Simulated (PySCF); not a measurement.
Computed IR spectrum (relative IR intensity) of a molecule CH7FN2Si2. The structure is a stationary point at B3LYP-D3(BJ)/def2-SVP. The values are those of a single conformer. Method: PySCF with B3LYP-D3(BJ)/def2-SVP. Frequencies are harmonic and unscaled.

Lines under 2 % of the strongest are left out, and lines within 2 cm⁻¹ are merged.

```tsv
ν (cm⁻¹)	relative intensity
167	7.8
232	2.8
270	17
301	36
359	20
412	13
442	16
484	51
630	6.9
712	61
739	22
786	48
811	27
829	8.3
876	22
901	86
953	100
1046	13
1154	11
1332	15
1534	27
2181	88
2207	89
2987	30
3028	16
3568	3.2
3577	16
3677	13
```

Q: Which molecule gave these data?
A) N[Si@]1(F)CN[SiH2]1
B) N[Si@H]1NC[Si@H]1F
C) N[Si@@H]1C[Si@@H](F)N1
D) N[Si@]1(F)C[SiH2]N1

A: B, N[Si@H]1NC[Si@H]1F
